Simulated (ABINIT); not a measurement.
# Input and output of a self-consistent single point for LiH (Fm-3m, 2 atoms in the cell) (ABINIT)

Level of theory: PBE, norm-conserving pseudopotentials (PseudoDojo nc-sr-05 PBE standard) (plane waves; ABINIT).

Input as run:

```
# LiH, PseudoDojo nc-sr-05 PBE standard
pp_dirpath "./"
pseudos "Li.upf, H.upf"
acell 2.8889087962 2.8889087962 2.8889087962 Angstrom
rprim
        -0.0000000000    0.7071067812    0.7071067812
         0.7071067812   -0.0000000000    0.7071067812
         0.7071067812    0.7071067812   -0.0000000000
natom 2
ntypat 2
znucl 3 1
typat 1 2
xcart
         0.0000000000    0.0000000000    0.0000000000
         2.0427670000    2.0427670000    2.0427670000
      Angstrom
ecut 1007 eV
ixc 11
occopt 1
nband 5
kptopt 1
ngkpt 14 14 14
nshiftk 1
shiftk 0 0 0
nstep 80
tolvrs 1.0e-12
prtwf 0
prtden 0
prtvol 1
enunit 2
```

Log, with long lists cut:

```
 Symmetries : space group Fm -3 m (#225); Bravais cF (face-center cubic)

 -outvars: echo values of preprocessed input variables --------
            acell      5.4592464477E+00  5.4592464477E+00  5.4592464477E+00 Bohr
             ecut      3.70065707E+01 Hartree
           enunit           2
              ixc          11
         kptrlatt       14    0    0      0   14    0      0    0   14
          kptrlen      7.64294503E+01
            natom           2
            nband           5
            ngfft          30      30      30
             nkpt         104
            nstep          80
             nsym          48
           ntypat           2
            rprim     -0.0000000000E+00  7.0710678120E-01  7.0710678120E-01
                       7.0710678120E-01 -0.0000000000E+00  7.0710678120E-01
                       7.0710678120E-01  7.0710678120E-01 -0.0000000000E+00
          spgroup         225
           tolvrs      1.00000000E-12
            typat      1  2
             xred      0.0000000000E+00  0.0000000000E+00  0.0000000000E+00
                       5.0000000000E-01  5.0000000000E-01  5.0000000000E-01
            znucl        3.00000    1.00000

== DATASET  1 ==================================================================

 Exchange-correlation functional for the present dataset will be:
  GGA: Perdew-Burke-Ernzerhof functional - ixc=11
 Citation for XC functional:
  J.P.Perdew, K.Burke, M.Ernzerhof, PRL 77, 3865 (1996)

 Real(R)+Recip(G) space primitive vectors, cartesian coordinates (Bohr,Bohr^-1):
 R(1)=  0.0000000  3.8602702  3.8602702  G(1)= -0.1295246  0.1295246  0.1295246
 R(2)=  3.8602702  0.0000000  3.8602702  G(2)=  0.1295246 -0.1295246  0.1295246
 R(3)=  3.8602702  3.8602702  0.0000000  G(3)=  0.1295246  0.1295246 -0.1295246
 Unit cell volume ucvol=  1.1504907E+02 bohr^3
 Angles (23,13,12)=  6.00000000E+01  6.00000000E+01  6.00000000E+01 degrees

 getcut: wavevector=  0.0000  0.0000  0.0000  ngfft=  30  30  30
         ecut(hartree)=     37.007   => boxcut(ratio)=   2.00894

12 -101130 1 -1 1944                          pspcod,pspxc,lmax,lloc,mmax
     nproj     2     2

12 -101130 1 -1 1166                          pspcod,pspxc,lmax,lloc,mmax
     nproj     2     1

   1.24232352E+01                                ecore*ucvol(ha*bohr**3)

 newkpt: prtvol=0 or 1, do not print more k-points.
_setup2: Arith. and geom. avg. npw (full set) are    1237.142    1237.118

--- !BeginCycle
solver: {iscf: 7, nstep: 80, nline: 4, wfoptalg: 0, }
tolerances: {tolvrs: 1.00E-12, }
...

     iter   Etot(hartree)      deltaE(h)  residm     vres2
 ETOT  1  -7.8111756290648    -7.811E+00 3.215E-02 2.628E+01
 ETOT  2  -7.8177318439907    -6.556E-03 2.857E-03 4.698E-01
 ETOT  3  -7.8177488487226    -1.700E-05 1.296E-04 6.840E-03
 ETOT  4  -7.8177489669181    -1.182E-07 1.170E-05 1.260E-04
 ETOT  5  -7.8177489707435    -3.825E-09 6.877E-06 2.780E-07
 ETOT  6  -7.8177489707547    -1.120E-11 8.658E-07 3.208E-09
 ETOT  7  -7.8177489707551    -4.423E-13 5.164E-07 2.326E-11
 ETOT  8  -7.8177489707549     1.705E-13 6.209E-08 7.979E-14

 At SCF step    8       vres2   =  7.98E-14 < tolvrs=  1.00E-12 =>converged.

 Cartesian components of stress tensor (hartree/bohr^3)
  sigma(1 1)=  6.61253373E-05  sigma(3 2)=  0.00000000E+00
  sigma(2 2)=  6.61253373E-05  sigma(3 1)=  0.00000000E+00
  sigma(3 3)=  6.61253373E-05  sigma(2 1)=  0.00000000E+00

 ----iterations are completed or convergence reached----

 reduced coordinates (array xred) for    2 atoms
       0.000000000000      0.000000000000      0.000000000000
       0.500000000000      0.500000000000      0.500000000000
 cartesian forces (eV/Angstrom) at end:
    1     -0.00000000000000    -0.00000000000000    -0.00000000000000
    2     -0.00000000000000    -0.00000000000000    -0.00000000000000
 frms,max,avg= 0.0000000E+00 0.0000000E+00   0.000E+00  0.000E+00  0.000E+00 e/A
 length scales=  5.459246447702  5.459246447702  5.459246447702 bohr
              =  2.888908796200  2.888908796200  2.888908796200 angstroms
 Fermi (or HOMO) energy (hartree) =  -0.01419   Average Vxc (hartree)=  -0.30282
 Eigenvalues (hartree) for nkpt= 104  k points:
 kpt#   1, nband=  5, wtk=  0.00036, kpt=  0.0000  0.0000  0.0000 (reduced coord)
  -1.64241   -0.20605    0.55038    0.62217    0.62217
 prteigrs : prtvol=0 or 1, do not print more k-points.

 Fermi (or HOMO) energy (eV) =  -0.38603   Average Vxc (eV)=  -8.24002
 Eigenvalues (   eV  ) for nkpt= 104  k points:
 kpt#   1, nband=  5, wtk=  0.00036, kpt=  0.0000  0.0000  0.0000 (reduced coord)
 -44.69234   -5.60690   14.97662   16.93011   16.93011
 prteigrs : prtvol=0 or 1, do not print more k-points.

--- !EnergyTerms
comment             : Components of total free energy in Hartree
kinetic             :  5.77426022482492E+00
hartree             :  1.64847589559224E+00
xc                  : -2.05174054007593E+00
Ewald energy        : -3.39270410885556E+00
psp_core            :  1.07982059403217E-01
local_psp           : -5.18247321294966E+00
non_local_psp       : -4.72154928869417E+00
total_energy        : -7.81774897075494E+00
total_energy_eV     : -2.12731768164333E+02
band_energy         : -3.47309497311038E+00
...

-Cartesian components of stress tensor (GPa)         [Pressure= -1.9455E+00 GPa]
- sigma(1 1)=  1.94547426E+00  sigma(3 2)=  0.00000000E+00
- sigma(2 2)=  1.94547426E+00  sigma(3 1)=  0.00000000E+00
- sigma(3 3)=  1.94547426E+00  sigma(2 1)=  0.00000000E+00

 Calculation completed.
```

The run converged in 8 iterations.

The starting cell comes from a database of computed structures (which also holds hypothetical and non-ambient phases and stackings), without a prior relaxation at this level. Its lattice was rescaled by a random factor within 2.5 % of one.
